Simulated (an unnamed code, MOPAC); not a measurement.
Dissociation curve of PH, triplet. Each curve is given relative to its own lowest point near equilibrium.

```
R / Å      A      B      C      D
-----  -----  -----  -----  -----
1.08   275.8  211.7  221.8  218.3
1.14   196.9  126.7  135.9  132.6
1.22   116.7   54.4   62.1   59.2
1.26    86.0   31.6   38.4   35.7
1.32    50.2   10.2   15.2   13.0
1.37    28.6    1.7    4.8    3.3
1.43    11.3    0.0    0.0    0.0
1.47     4.4    3.0    1.6    1.8
1.52     0.3   10.3    7.1    7.5
1.55     0.0   16.3   11.9   12.5
1.67    12.1   48.7   38.7   40.1
1.74    26.8   71.6   57.7   59.8
1.91    76.6  128.8  107.4  111.8
2.15   155.2  178.6  172.4  181.8
2.36   208.5  198.1  216.5  231.4
2.58   242.6  207.6  247.8      —
2.85   262.6  212.6  269.1      —
3.10   269.1  214.5  278.4      —
3.51   270.9  215.6  284.3      —
3.91   270.9  215.9  286.0      —
4.29       —  216.0  286.5      —
5.05       —  216.1  286.7      —
5.61       —  216.1  286.8      —
```

Energies in kJ/mol.

Q: Match the curves with the methods FIC MRCISD+Q on CASSCF(6,5)/def2-TZVP, frozen core in the unnamed code; PM7, unrestricted, heats of formation run with MOPAC; CCSD on ROHF/def2-TZVP, frozen core (unnamed code); UHF/def2-TZVP in the unnamed code.

A: A is PM7; B is UHF; C is MRCISD+Q; D is ROCCSD.

Dashes: no converged value, or the column stops at the first point that the program doubted or that broke a chosen test of continuity, which isn't proof of a fault.

The T1 diagnostic of CCSD on the restricted reference of ROCCSD exceeds 0.045 at 2.15 to 2.58 Å. The unrestricted determinant behind UHF is spin-contaminated at 1.91 to 5.61 Å (<S²> up to 3.0, against 2.00 for a pure triplet).
